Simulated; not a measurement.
# V2CCl2 MXene bilayer (AB) in a perpendicular field, part 3 of 3

What dipole does a perpendicular field induce in the V2CCl2 MXene bilayer (AB)? A positive field points along +c.

unnamed code; plane-wave DFT, PBE-D3(BJ), unnamed-code PAW (the session's first sound run).

So far. Step 8 (Atoms held, field 0.35 V/Å): The dipole is 0.255 e·Å.

## (9) Response, atoms held

This step: plane-wave DFT, PBE-D3(BJ), unnamed-code PAW; response to a field along the normal, atoms held (unnamed code).

The dipoles give the slope, and the difference of two potentials shows where the field is screened.

This step gave:

```
equivalent conductor thickness p/(ε₀AE) : 15.51 Å
distance between the outer atoms        : 13.96 Å
```

Table of dipole of the cell by applied field:

| applied field (V/Å) | dipole of the cell (e·Å) |
| --- | --- |
| -0.200 | -0.146 |
| -0.100 | -0.0729 |
| 0.000 | -6.6e-7 |
| 0.100 | 0.0729 |
| 0.200 | 0.146 |
| 0.350 | 0.255 |

Local field over the applied field, running mean. From the potentials at -0.1 and 0.1 V/Å; running mean over 2.5 Å. Local field over applied field against z:

| z (Å) | local field over applied field |
| --- | --- |
| 4.5 | 0.999 |
| 5.0 | 0.998 |
| 5.5 | 0.994 |
| 6.0 | 0.982 |
| 6.5 | 0.947 |
| 7.0 | 0.860 |
| 7.5 | 0.714 |
| 8.0 | 0.536 |
| 8.5 | 0.358 |
| 9.0 | 0.217 |
| 9.5 | 0.126 |
| 10.0 | 0.0800 |
| 10.5 | 0.0621 |
| 11.0 | 0.0498 |
| 11.5 | 0.0261 |
| 12.0 | 0.00395 |
| 12.5 | -0.00218 |
| 13.0 | -0.00274 |
| 13.5 | 1.3e-4 |
| 14.0 | 8.4e-4 |
| 14.5 | 4.7e-4 |
| 15.0 | 9.9e-4 |
| 15.5 | 0.00211 |
| 16.0 | 0.00256 |
| 16.5 | 0.00204 |
| 17.0 | 9.1e-4 |
| 17.5 | 5.1e-4 |
| 18.0 | 8.3e-4 |
| 18.5 | 5.4e-6 |
| 19.0 | -0.00287 |
| 19.5 | -0.00192 |
| 20.0 | 0.00491 |
| 20.5 | 0.0281 |
| 21.0 | 0.0510 |
| 21.5 | 0.0630 |
| 22.0 | 0.0820 |
| 22.5 | 0.131 |
| 23.0 | 0.225 |
| 23.5 | 0.370 |
| 24.0 | 0.549 |
| 24.5 | 0.726 |
| 25.0 | 0.869 |
| 25.5 | 0.950 |
| 26.0 | 0.983 |
| 26.5 | 0.995 |
| 27.0 | 0.998 |
| 27.5 | 1.000 |

Electrons, planar mean, per unit field. The induced electron density by z:

z (Å), induced electron density (e/Å³ per V/Å) and a bar from the least value:
```
      4.5    0.00000 ###############
      5.0    0.00001 ###############
      5.5    0.00002 ###############
      6.0    0.00007 ###############
      6.5    0.00024 ################
      7.0    0.00072 ##################
      7.5    0.00193 #######################
      8.0    0.00369 ##############################
      8.5    0.00276 ##########################
      9.0    0.00121 ####################
      9.5   -0.00033 #############
     10.0   -0.00090 ###########
     10.5    0.00115 ####################
     11.0    0.00031 ################
     11.5    0.00037 ################
     12.0   -0.00005 ###############
     12.5   -0.00008 ##############
     13.0   -0.00008 ##############
     13.5    0.00008 ###############
     14.0    0.00000 ###############
     14.5   -0.00004 ###############
     15.0   -0.00001 ###############
     15.5   -0.00001 ###############
     16.0    0.00000 ###############
     16.5    0.00001 ###############
     17.0    0.00002 ###############
     17.5    0.00004 ###############
     18.0    0.00000 ###############
     18.5   -0.00009 ##############
     19.0    0.00009 ###############
     19.5    0.00012 ###############
     20.0    0.00001 ###############
     20.5   -0.00038 #############
     21.0   -0.00037 #############
     21.5   -0.00096 ###########
     22.0    0.00100 ###################
     22.5    0.00019 ################
     23.0   -0.00130 #########
     23.5   -0.00294 ###
     24.0   -0.00359 
     24.5   -0.00181 #######
     25.0   -0.00066 ############
     25.5   -0.00022 ##############
     26.0   -0.00007 ###############
     26.5   -0.00002 ###############
     27.0   -0.00001 ###############
     27.5    0.00000 ###############
```

By hand: between -0.1 and 0.1 V/Å the dipole changes by 0.1458 e·Å, a slope of 0.7288 e·Å²/V. A perfect conductor of thickness t has p = ε₀AEt, so t = 180.95 × 0.7288 / 8.502 = 15.51 Å (e/ε₀ = 180.95 V·Å, A in Å²).

The induced dipole is that of a conductor 15.51 Å thick.

## (10) The same run with other settings

This step: plane-wave DFT, PBE-D3(BJ), unnamed-code PAW, but for the change named below (unnamed code).

A run with a changed input: it repeats the earlier run at 0.1 V/Å with hamiltonian.pseudopotentials to kind: paw, source: jth and kpoints.mp_grid.shift to [0.5, 0.5, 0.0].

Input file input.yaml:

```yaml
crystal:
  lattice:
    - [3.1333304594, 0.0, 0.0]
    - [-1.5666652297, 2.7135437763, 0.0]
    - [0.0, 0.0, 31.9636898114]
  atoms:
    - { symbol: Cl, position: [0.3333333333, 0.6666666667, 0.281569495] }
    - { symbol: V, position: [0.6666666667, 0.3333333333, 0.3339774943] }
    - { symbol: C, position: [0.0, 0.0, 0.3641145637] }
    - { symbol: V, position: [0.3333333333, 0.6666666667, 0.3942888145] }
    - { symbol: Cl, position: [0.6666666667, 0.3333333333, 0.446557019] }
    - { symbol: Cl, position: [0.6666666667, 0.3333333333, 0.553442981] }
    - { symbol: V, position: [0.0, 0.0, 0.6057111855] }
    - { symbol: C, position: [0.3333333333, 0.6666666667, 0.6358854363] }
    - { symbol: V, position: [0.6666666667, 0.3333333333, 0.6660225057] }
    - { symbol: Cl, position: [0.0, 0.0, 0.718430505] }
kpoints:
  mp_grid: { grid: [18, 18, 1], shift: [0.5, 0.5, 0.0] }
  band_path:
    path: [[0, 0, 0], [0.5, 0, 0], [0.33333333, 0.33333333, 0], [0, 0, 0]]
    npoints: 16
hamiltonian:
  xc: pbe
  dispersion: d3bj
  pseudopotentials: { kind: paw, source: jth }
scf:
  occupations: { method: fermi_dirac, width: 0.05 }
  convergence: { dr2_threshold: 1.0e-10 }
efield:
  axis: 3
  dipole_correction: true
  ramp_position: 0.97
  ramp_width: 0.06
  amplitude: 0.1
output:
  write_potential: true
  write_density: true
  volumetric_format: npy
```

On the command line:

```
$ dft run input.yaml --threads 4 --pin off --max-ram 6144MiB --backend cpu --events-out ev --progress --plain --runs-dir out
```

Numbers of over 12 decimals in the logs are rounded to 6 here.

Log:

```text
Warning: <dir> the checks of this Cl dataset prove no rule for summing its radial tables, as where they were carried onto another mesh than they were made on, and Gregory's rule is taken, under which a leading mesh point left out moves its sums only by what lay on the interval it spanned. That does not make them correct, and they differ from Quantum ESPRESSO's on this file; a re-export a fraction of a mesh step off can move them. hamiltonian.pseudopotentials.radial_quadrature: simpson_from_first_knot sums it by `pw.x`'s rule; on a PAW file no value gives `pw.x`'s numbers. What more to know: hamiltonian.pseudopotentials.radial_quadrature, in the input reference
Warning: <dir> the checks of this V dataset prove no rule for summing its radial tables, as where they were carried onto another mesh than they were made on, and Gregory's rule is taken, under which a leading mesh point left out moves its sums only by what lay on the interval it spanned. That does not make them correct, and they differ from Quantum ESPRESSO's on this file; a re-export a fraction of a mesh step off can move them. hamiltonian.pseudopotentials.radial_quadrature: simpson_from_first_knot sums it by `pw.x`'s rule; on a PAW file no value gives `pw.x`'s numbers. What more to know: hamiltonian.pseudopotentials.radial_quadrature, in the input reference
Warning: <dir> the checks of this C dataset prove no rule for summing its radial tables, as where they were carried onto another mesh than they were made on, and Gregory's rule is taken, under which a leading mesh point left out moves its sums only by what lay on the interval it spanned. That does not make them correct, and they differ from Quantum ESPRESSO's on this file; a re-export a fraction of a mesh step off can move them. hamiltonian.pseudopotentials.radial_quadrature: simpson_from_first_knot sums it by `pw.x`'s rule; on a PAW file no value gives `pw.x`'s numbers. What more to know: hamiltonian.pseudopotentials.radial_quadrature, in the input reference
Warning: crystal.symmetry: narrowed to the stabiliser of the k-point mesh — unitary ops 6 → 2; excluded 4 operations that carry a point of the 18×18×1 mesh (shift [0.5, 0.5, 0]) off the mesh (the run samples exactly the mesh kpoints.mp_grid names, as under crystal.symmetry.detect: false, and its converged state has the mesh's symmetry, not the crystal's; ε∞, the Born charges and the force constants of a linear response (`dielectric:` by the response, `phonons.method: dfpt`) are averaged over those of the crystal's operations that the state keeps within a tolerance, where `mesh_tensors`, `unaveraged_element` or `gamma_mean_max_change_ev_ang2` stands beside them; [rest of the remark cut]
Warning: basis.ecutrho_ratio 8 (ecutrho = 11280 eV, dense FFT grid 60×60×576): the grid does not resolve the core-correction charge of C (measure 0.10 e/Å^2.5); warned from 0.08. The energy and each atom's force then go with where the atoms sit on the grid: [figures from the program's tests cut] If this deck is also warned that a cutoff or its ratio is below what is recommended, mend that before anything below. First try basis.xc_grid, which is 1 on this run (the dense grid itself), where it is not refused (2, then 3). Above 1 the core-correction charge is laid on the exchange–correlation grid, and this warning is never given, whether or not the level is enough: [rest of the remark cut]
[...]
Crystal: 10 atoms, lattice volume = 271.769 Å³
Basis set: ecut = 1410 eV, 32835 PW (Γ)
Bands: 54, of which v1, the nominal top of the filled ones, is band 44 counted from 1 (43 counted from 0)
Symmetry: 2 space group operations
k-points: 90 of 324 (time reversal used)
[...]
SCF iter   1: F=—  HF=-16488.902783 eV  |F-HF|=—  |Δ(HF+E_count)|=         —  Δρ=8.14e-2  dr2=4.58e1  ethr=3.10e-3  p=0.075 e·Å  D=4.99e-2 V/Å  ΔV_dip=-1.60 eV  dr2_dipole=4.17e-4  V_vac-E_F(+/−)=8.15/6.80 eV  ⟨swp⟩=12.0  Hψ=33834  notcnv=0
[...]
SCF iter  13: F=-16479.553897 eV  HF=-16479.553897 eV  |F-HF|=1.27e-10  |Δ(HF+E_count)|=  4.37e-11  Δρ=1.35e-7  dr2=8.60e-11  ethr=1.00e-12  p=0.073 e·Å  D=4.85e-2 V/Å  ΔV_dip=-1.55 eV  dr2_dipole=2.25e-11  V_vac-E_F(+/−)=5.22/3.82 eV  ⟨swp⟩=2.0  Hψ=11618  notcnv=0
SCF 1 converged in 13 iterations: F = -16479.553897 eV  dr2 = 8.60e-11
[...]
WARN: The input density's exchange-correlation potential varies sharply where the density is thin. Do not read a vacuum level from v_tot or v_xc, or from such a field of the output density. On a cell that repeats whose density bears no net charge and no dipole along the vacuum's axis use v_es (v_loc + v_h of the components); under efield.dipole_correction with no amplitude use v_es + v_field, which holds any external [...]
SCF converged after 13 iterations
the last check of whether an eigenvalue changes by more than its tolerance under the output density was not made (no_room)
Free energy (F): -16479.553897 eV
[...]
Internal energy: -16479.505881 eV  (E = F + TS)
E sigma→0 (E₀):  -16479.529889 eV
Entropy (-TS):   -0.048016 eV (-4.802 meV/atom)
Fermi energy:    3.933387 eV
Dipole field:    D = 0.048511 V/Å  (p = 0.072859 e·Å, saw-weighted, corrected)
Work function:   not extracted (applied field tilts the vacuum); planar V_es + V_field profile in the machine report
[...]
--- Band table (eV; the first three rows and the last of 90) ---
  k-point 0: bands = [... 40 lower, 2.5617, 2.5645, 2.5932, 2.5956, 3.8248, 3.8449, 4.6479, 4.6698, ... 6 higher]
  k-point 1: bands = [... 40 lower, 2.5671, 2.5729, 2.7640, 2.7696, 3.8413, 3.8680, 4.5289, 4.5727, ... 6 higher]
  k-point 2: bands = [... 40 lower, 2.4319, 2.4398, 2.9867, 2.9932, 3.8683, 3.9040, 4.4124, 4.4880, ... 6 higher]
  k-point 89: bands = [... 40 lower, 1.3518, 1.3854, 4.2342, 4.2357, 4.5298, 4.5466, 4.8204, 4.8271, ... 6 higher]
```

Run time: 3.7 min. Hardware: 4 threads of Intel Xeon Platinum 8559C (Emerald Rapids), shared host; peak memory 5.8 GiB; 13 min of CPU time.

This step gave:

- energy at zero smearing: -16479.5299 eV
- dipole along the normal: 0.07286 e·Å

Deep bands are left out, so band numbers here count from the lowest band kept and differ from the log's. Electronic bands along the path, in eV, zero at the Fermi level; # counts the bands kept:

| point | #19 | #20 | #21 | #22 | #23 | #24 | #25 | #26 |
| --- | --- | --- | --- | --- | --- | --- | --- | --- |
| Γ | -1.41 | -1.41 | -1.41 | -1.41 | -0.12 | -0.10 | 0.76 | 0.76 |
| halfway | -1.96 | -1.94 | -0.50 | -0.49 | -0.02 | 0.04 | 0.50 | 0.61 |
| M | -2.59 | -2.56 | 0.32 | 0.32 | 0.63 | 0.63 | 0.89 | 0.89 |
| halfway | -1.68 | -1.64 | -0.02 | -0.01 | 0.31 | 0.32 | 0.91 | 0.93 |
| K | -0.61 | -0.61 | -0.42 | -0.38 | -0.38 | -0.34 | 1.03 | 1.05 |
| halfway | -1.50 | -1.45 | -0.96 | -0.96 | 0.38 | 0.44 | 0.65 | 0.68 |
| Γ | -1.41 | -1.41 | -1.41 | -1.41 | -0.12 | -0.10 | 0.76 | 0.76 |

| quantity | this run | earlier run | difference |
| --- | --- | --- | --- |
| dipole along the normal (e·Å) | 0.07286 | 0.07288 | -2.2e-5 |

The dipole moves by under 0.5 % or 5e-5 e·Å.

Of the bands kept, 4 cross the Fermi level on this path.

## (11) Varying the input

This step: plane-wave DFT, PBE-D3(BJ), unnamed-code PAW (unnamed code).

An input spoilt on purpose, to show how the run answers: it repeats the earlier run at 0.1 V/Å with efield.ramp_position from 0.97 to 0.475, and scf.max_iter set to 80.

Edit input.yaml of step 10 so:

```diff
@@ -17,3 +17,3 @@
 kpoints:
-  mp_grid: { grid: [18, 18, 1], shift: [0.5, 0.5, 0.0] }
+  mp_grid: { grid: [18, 18, 1] }
   band_path:
@@ -24,3 +24,2 @@
   dispersion: d3bj
-  pseudopotentials: { kind: paw, source: jth }
 scf:
@@ -28,2 +27,3 @@
   convergence: { dr2_threshold: 1.0e-10 }
+  max_iter: 80
 efield:
@@ -31,3 +31,3 @@
   dipole_correction: true
-  ramp_position: 0.97
+  ramp_position: 0.475
   ramp_width: 0.06
```

Log:

```text
[...]
Crystal: 10 atoms, lattice volume = 271.769 Å³
Basis set: ecut = 420 eV, 5279 PW (Γ)
Bands: 54, of which v1, the nominal top of the filled ones, is band 44 counted from 1 (43 counted from 0)
Symmetry: 6 space group operations
k-points: 37 of 324 (time reversal used)
[...]
SCF iter   1: F=—  HF=-16490.682687 eV  |F-HF|=—  |Δ(HF+E_count)|=         —  Δρ=8.17e-2  dr2=4.65e1  ethr=3.10e-3  p=-0.188 e·Å  D=-1.25e-1 V/Å  ΔV_dip=4.00 eV  dr2_dipole=2.65e-1  V_vac-E_F(+/−)=-4.62/-6.67 eV  ⟨swp⟩=8.5  Hψ=9797  notcnv=0
[...]
SCF iter  14: F=-16481.395607 eV  HF=-16481.395607 eV  |F-HF|=5.46e-11  |Δ(HF+E_count)|=  1.31e-10  Δρ=4.78e-8  dr2=8.98e-12  ethr=1.00e-12  p=-0.204 e·Å  D=-1.36e-1 V/Å  ΔV_dip=4.35 eV  dr2_dipole=2.01e-11  V_vac-E_F(+/−)=-6.43/-8.90 eV  ⟨swp⟩=2.0  Hψ=3788  notcnv=0
WARN: efield: at this solve's end the planar-averaged density reaches 5.81e-1 e/Å³ inside the ramp window [0.4437, 0.5663] (bound 1e-5 e/Å³); the window's nearer edge stands 0.00 Å from this solve's nearest atom along the axis. Its free energy, forces, stress, dipole, levels and responses can be off, and this figure does not tell by how much. The cell may have no vacuum along `efield.axis`. A short vacuum, a low `basis.ecutwfc` or `basis.ecutrho_ratio` and negative occupations (`scf.occupations.method`) can put density there. See the manual's quickstart, § The vacuum guard
SCF 1 converged in 14 iterations: F = -16481.395607 eV  dr2 = 8.98e-12
[...]
SCF converged after 14 iterations
Free energy (F): -16481.395607 eV
[...]
Internal energy: -16481.346328 eV  (E = F + TS)
E sigma→0 (E₀):  -16481.370968 eV
Entropy (-TS):   -0.049279 eV (-4.928 meV/atom)
Fermi energy:    3.821692 eV
Dipole field:    D = -0.136099 V/Å  (p = -0.204406 e·Å, saw-weighted, corrected)
Work function:   not extracted (applied field tilts the vacuum); planar V_es + V_field profile in the machine report
[...]
Vacuum region:   at the solve's end the planar-averaged density reaches 5.81e-1 e/Å³ inside the ramp window [0.4437, 0.5663] (bound 1e-5 e/Å³)
[...]
--- Band table (eV; the first three rows and the last of 37) ---
  k-point 0: bands = [... 40 lower, 2.3931, 2.3931, 2.4277, 2.4277, 3.6860, 3.7430, 4.5215, 4.5215, ... 6 higher]
  k-point 1: bands = [... 40 lower, 2.4129, 2.4785, 2.4829, 2.5512, 3.6926, 3.7556, 4.4650, 4.5259, ... 6 higher]
  k-point 2: bands = [... 40 lower, 2.3685, 2.4507, 2.6812, 2.7746, 3.7058, 3.7827, 4.3427, 4.4842, ... 6 higher]
  k-point 36: bands = [... 40 lower, 3.1460, 3.2759, 3.3833, 3.4229, 3.4638, 3.5130, 4.8484, 4.8537, ... 6 higher]
```

It took 17 s on 4 threads; peak memory 1 GiB; 65 s of CPU time.

| quantity | this run | earlier run | difference |
| --- | --- | --- | --- |
| dipole along the normal (e·Å) | -0.2044 | 0.07288 | -0.28 |

It moves by -0.277 e·Å.

With the ramp this near the atoms the program warns of density in it; these numbers are not the system's.

## (12) Summary of results

| Quantity | Value |
| --- | --- |
| gap without field | none |
| work function, upper face | 4.54 eV |
| equivalent conductor thickness, atoms held | 15.5 Å |

What this shows: The induced dipole equals that of a perfect conductor 15.51 Å thick, while the outer atoms lie 13.96 Å apart. There is no gap over 0.03 eV, with or without the field. The first relaxation ran with spin and lost its moment, and the later runs have none; other magnetic states were not tried. The MXene's terminations sit over the metal atoms of its far layer; the site over carbon or nitrogen, which some compounds prefer, was not run.

[Logs are printed without paths, hosts, clocks, repeated set-up lines and the standing remarks that a program may print on its own settings, such as how far it seeks lower states.]

[Hosts, paths, dates, database ids (printed as entryN), source tags and the programs' standing remarks are cut or masked in the printed files.]

[Maps of the electrostatic potential energy from the unnamed code leave out the sawtooth potential of an applied field or a dipole correction, so their vacuum need not be flat; planar profiles and work functions include it.]
